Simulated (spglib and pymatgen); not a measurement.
Here is the system:

```
CELL_PARAMETERS angstrom
      7.23411     0.00000     0.00000
      0.00000     4.31729     0.00000
      0.00000     0.00000     7.15043
ATOMIC_POSITIONS crystal
  Ce 0.98563 0.25000 0.79433
  Ce 0.01437 0.75000 0.20567
  Ce 0.51437 0.75000 0.29433
  Ce 0.48563 0.25000 0.70567
  Ni 0.80433 0.75000 0.57949
  Ni 0.19567 0.25000 0.42051
  Ni 0.69567 0.25000 0.07949
  Ni 0.30433 0.75000 0.92051
  Ge 0.69209 0.75000 0.90881
  Ge 0.30791 0.25000 0.09119
  Ge 0.80791 0.25000 0.40881
  Ge 0.19209 0.75000 0.59119
```

Task: Determine the space group and list the independent atoms.

Result: Orthorhombic, point group mmm, Pearson symbol oP12; the primitive cell holds 12 atoms. Sites, in one of the equivalent choices of origin:

Space group Pnma (No. 62); a = 7.2341 Å, b = 4.3173 Å, c = 7.1504 Å, α = 90.00°, β = 90.00°, γ = 90.00°

```csv
atom,site,symmetry,x,y,z
Ce,4c,.m.,0.0144,0.7500,0.2057
Ni,4c,.m.,0.1957,0.2500,0.4205
Ge,4c,.m.,0.3079,0.2500,0.0912
```

The structure is the DFT-relaxed one (GGA, GGA+U or r2SCAN) of Materials Project entry mp-20616. Analysis: spglib and pymatgen, 0.01 Å.
